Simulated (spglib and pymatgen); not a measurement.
Space group P-3m1 (No. 164); a = 4.170 Å, b = 4.170 Å, c = 7.154 Å, α = 90.00°, β = 90.00°, γ = 120.00°

| atom | site | symmetry | x | y | z |
|---|---|---|---|---|---|
| Ca | 1a | -3m. | 0.0000 | 0.0000 | 0.0000 |
| Al | 2d | 3m. | 0.6667 | 0.3333 | 0.3722 |
| Ge | 2d | 3m. | 0.3333 | 0.6667 | 0.2620 |

Task: Do the factor-group analysis of the Γ-point phonons.

Result: Point group -3m, 5 atoms in the primitive cell, 15 modes. Γ = 2A1g + 2Eg + 3A2u + 3Eu. Acoustic: A2u + Eu. IR active: 2A2u + 2Eu. Raman active: 2A1g + 2Eg. Silent: none. (Labels as in phonopy's character tables, standard setting.)

Coordinates from mp-3862 of the Materials Project (computed, not measured). Worked out with spglib and pymatgen to 0.01 Å.
